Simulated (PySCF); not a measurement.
All values below come from PySCF with ωB97X-D3(BJ)/def2-TZVP // B3LYP-D3(BJ)/def2-TZVP. All species are isolated molecules in the gas phase. One relaxed conformer stands for a flexible species; it need not be the lowest. Delta-SCF ions had no search for a lower state. Excitations are Tamm–Dancoff values on a coarser integration grid. The basis has no diffuse functions, so Rydberg states are missing or too high.

Reference species (SMILES): `OC[SiH2]O` (neutral, multiplicity 1).

* **vertical ionisation energy (Delta-SCF)**: 10.04 eV
* **HOMO**: -9.99 eV
* **S1 oscillator strength**: 0.003
* **S1–T1 gap (TDA)**: 0.40 eV

Changed species: `O[SiH2]OC` (C–O–Si–O torsion -165°, O–Si–O–H torsion 55°).

Question: What does the change do to the vertical ionisation energy (Delta-SCF), HOMO, S1 oscillator strength and S1–T1 gap (TDA)?

Answer: the vertical ionisation energy (Delta-SCF) goes up by 0.67 eV, to 10.71 eV; the HOMO decreases by 0.70 eV, to -10.69 eV; the S1 oscillator strength stays essentially unchanged; the S1–T1 gap (TDA) falls by 0.06 eV, to 0.34 eV.
